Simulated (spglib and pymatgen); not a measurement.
BaIn in Cmcm

Space group Cmcm (No. 63); a = 8.300 Å, b = 12.760 Å, c = 5.593 Å, α = β = γ = 90.00°

```json
[
 {"atom": "Ba", "site": "4c", "symmetry": "m2m", "x": "0.0000", "y": "0.6774", "z": "0.2500"},
 {"atom": "Ba", "site": "4c", "symmetry": "m2m", "x": "0.0000", "y": "0.1249", "z": "0.2500"},
 {"atom": "In", "site": "8g", "symmetry": "..m", "x": "0.1981", "y": "0.4234", "z": "0.2500"}
]
```

**Question.** Do the factor-group analysis of the Γ-point phonons.

**Answer.** Point group mmm, 8 atoms in the primitive cell, 24 modes. Γ = 4Ag + 4B1g + B2g + 3B3g + Au + 3B1u + 4B2u + 4B3u. Acoustic: B1u + B2u + B3u. IR active: 2B1u + 3B2u + 3B3u. Raman active: 4Ag + 4B1g + B2g + 3B3g. Silent: Au. (Labels as in phonopy's character tables, standard setting.)

Structure: Materials Project mp-31509, relaxed with DFT. Worked out with spglib and pymatgen to 0.01 Å.
